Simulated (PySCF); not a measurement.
Gas-phase reaction: 2 GaCl3 + H2 = 2 GaH + 6 Cl

Computed with PySCF and rigid-rotor harmonic-oscillator thermochemistry at 1 bar. † marks an energy on the PBE0/def2-TZVP geometry and frequencies; other levels use their own. MP2 and CCSD(T) freeze the core. 6-31G* has spherical d functions here. Open shells (unrestricted): Cl (multiplicity 2, electronic degeneracy 6); the rest are closed-shell singlets. Spin-orbit splitting is ignored; it lowers the true energy and changes the entropy of Cl. B3LYP is the form with VWN-RPA correlation. Ga: all electrons, no relativistic terms. GaH: computed as isolated molecules; such fragments, hydroxides, amides, oligomers or adducts are transient or little studied in the gas. MP2 isn't extrapolated to the basis-set limit; its ΔH°(298 K) is 2044.9 kJ in def2-SVP and 2160.4 kJ in def2-TZVPP. CCSD(T) isn't extrapolated to the basis-set limit; its ΔH°(298 K) is 1925.8 kJ in def2-SVP and 2018.0 kJ in def2-TZVPP. The harmonic model lacks anharmonicity and excited electronic states, which grow with temperature; levels with a mode under 35 cm⁻¹ are left out.

```csv
level,"ΔE electronic, kJ","ΔH°(298 K), kJ","ΔS°(298 K), J/K","ΔG°(2500 K), kJ"
B3LYP/6-31G*,1888,1871,624,313
B3LYP/def2-TZVP†,1946,1929,627,363
CCSD(T)/def2-SVP†,1942,1926,627,360
CCSD(T)/def2-TZVPP†,2035,2018,627,452
MP2/def2-TZVPP†,2177,2160,627,595
PBE0/def2-TZVP,2071,2054,627,488
```
ΔH° is lowest at B3LYP/6-31G* and highest at MP2/def2-TZVPP†. No reference value is set beside these.
